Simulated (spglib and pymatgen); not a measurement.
Space group I-42m (No. 121); a = 5.1946 Å, b = 5.1946 Å, c = 10.7716 Å, α = 90.00°, β = 90.00°, γ = 90.00°

| atom | site | symmetry | x | y | z |
|---|---|---|---|---|---|
| Zn | 2b | -42m | 0.0000 | 0.0000 | 0.5000 |
| Ga | 4d | -4.. | 0.0000 | 0.5000 | 0.2500 |
| S | 8i | ..m | 0.2610 | 0.2610 | 0.3773 |

In the conventional cell, repeated periodically, the S atom at (0.2610, 0.2610, 0.3773) of the first cell is removed; no atom relaxes.

Question: Give the symmetry of the changed crystal and its independent sites.

Answer: Monoclinic, point group m (order 2, from 8), Pearson symbol mS26. Sites in one of the equivalent settings:

Space group Cm (No. 8); a = b = 7.3463 Å, c = 10.7716 Å, α = β = γ = 90.00°

| atom | site | symmetry | x | y | z |
|---|---|---|---|---|---|
| Zn | 2a | m | 0.0000 | 0.5000 | 0.0000 |
| Ga | 4b | 1 | 0.2500 | 0.2500 | 0.2500 |
| S | 2a | m | 0.2390 | 0.5000 | 0.3773 |
| S | 4b | 1 | 0.0000 | 0.2390 | 0.1227 |
| Zn | 2a | m | 0.5000 | 0.5000 | 0.5000 |
| Ga | 4b | 1 | 0.7500 | 0.7500 | 0.7500 |
| S | 2a | m | 0.2390 | 0.0000 | 0.8773 |
| S | 4b | 1 | 0.0000 | 0.2610 | 0.6227 |
| S | 2a | m | 0.2610 | 0.5000 | 0.8773 |

Coordinates from mp-34467 of the Materials Project (computed, not measured). By spglib and pymatgen, symprec 0.01 Å.
